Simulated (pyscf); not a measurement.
`[NH]=[Ta]([NH2])([NH2])[NH2]` + `[OH2]` → `[NH]=[Ta]([NH2])([NH2])[OH]` + `[NH3]` (four-centre exchange; singlet surface; N–Ta, H–O broken, O–Ta, H–N formed). Single points on ωB97X-D3(BJ)/def2-SVP structures (PySCF, gas phase). Energies in kcal/mol from the separated reactants.

```
level                   barrier  reaction energy
----------------------  -------  ---------------
ωB97X-D3(BJ)/def2-TZVP        ?                ?
PBE/def2-TZVP              -6.0            -15.1
r²SCAN/def2-TZVP           -7.6            -15.8
PBE0-D3(BJ)/def2-TZVP      -6.5            -14.5
M06-2X/def2-TZVP           -6.7            -14.3
ωB97M-D3(BJ)/def2-TZVP        ?            -15.2
```

Q: Fill in the missing entries.

A: 
- ωB97X-D3(BJ)/def2-TZVP, barrier: -6.4
- ωB97X-D3(BJ)/def2-TZVP, reaction energy: -14.6
- ωB97M-D3(BJ)/def2-TZVP, barrier: -4.6

On the reactant side the descent ends in an adduct with a O–Ta contact, 10.7 kcal/mol under the separated species and 4.4 kcal/mol under the saddle at ωB97X-D3(BJ)/def2-TZVP. On the product side the descent ends in an adduct with a N–Ta contact (not fully relaxed), 13.9 kcal/mol under the separated species and 22.1 kcal/mol under the saddle at ωB97X-D3(BJ)/def2-TZVP. At ωB97X-D3(BJ)/def2-TZVP, PBE, r²SCAN, PBE0-D3(BJ), M06-2X, ωB97M-D3(BJ) the saddle lies under the separated reactants, which points to a path from their complex (located at ωB97X-D3(BJ) alone). What is counted as formed (O–Ta) is already present as a longer contact in the reactant adduct; forming that adduct is a step of its own. What is counted as broken (N–Ta) persists as a longer contact in the product adduct; parting that adduct is a step of its own. This is the saddle that the search found; another between the same sides may lie lower. Elements past Kr carry the def2 core potentials, without spin-orbit coupling.
